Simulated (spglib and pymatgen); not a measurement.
This cell was written in a non-standard basis with a shifted origin.

```
RbAlSiO4
1.0
    5.38256     0.94123     7.03574
  -13.96361     0.43522    -0.65512
    0.88330    -6.57274   -11.07595
Al O Rb Si
4 16 4 4
Direct
  0.75438   0.93272   0.16278
  0.38406   0.43272   0.16278
  0.21618   0.43272   0.49490
  0.58650   0.93272   0.49490
  0.34018   0.35515   0.25779
  0.82714   0.35515   0.24475
  0.38564   0.93230   0.48968
  0.78537   0.72588   0.84086
  0.58324   0.43230   0.16716
  0.40576   0.43230   0.48968
  0.81698   0.20757   0.39129
  0.56312   0.93230   0.16716
  0.32818   0.70757   0.39129
  0.32010   0.85515   0.24475
  0.25298   0.70757   0.81609
  0.35783   0.22588   0.40314
  0.84765   0.72588   0.40314
  0.83314   0.85515   0.25779
  0.29555   0.22588   0.84086
  0.74178   0.20757   0.81609
  0.83505   0.95633   0.90382
  0.22995   0.45633   0.80108
  0.83269   0.45633   0.90382
  0.23231   0.95633   0.80108
  0.59167   0.43220   0.49355
  0.37681   0.93220   0.16309
  0.20727   0.93220   0.49355
  0.76121   0.43220   0.16309
```

Reduce this cell to its standard setting and name the space group.

Orthorhombic, point group mm2, Pearson symbol oP28; the primitive cell holds 28 atoms. Sites, in one of the equivalent choices of origin:

Space group Pna2₁ (No. 33); a = 8.9084 Å, b = 9.3433 Å, c = 5.3799 Å, α = 90.00°, β = 90.00°, γ = 90.00°

| atom | site | symmetry | x | y | z |
|---|---|---|---|---|---|
| Rb | 4a | 1 | 0.0012 | 0.3014 | 0.4879 |
| Al | 4a | 1 | 0.3148 | 0.4161 | 0.0115 |
| Si | 4a | 1 | 0.1922 | 0.0848 | 0.0121 |
| O | 4a | 1 | 0.2535 | 0.2435 | 0.0891 |
| O | 4a | 1 | 0.2449 | 0.4689 | 0.7184 |
| O | 4a | 1 | 0.2444 | 0.5376 | 0.2367 |
| O | 4a | 1 | 0.0101 | 0.0887 | 0.0120 |

The structure is the DFT-relaxed one (GGA, GGA+U or r2SCAN) of Materials Project entry mp-6434. By spglib and pymatgen, symprec 0.01 Å.
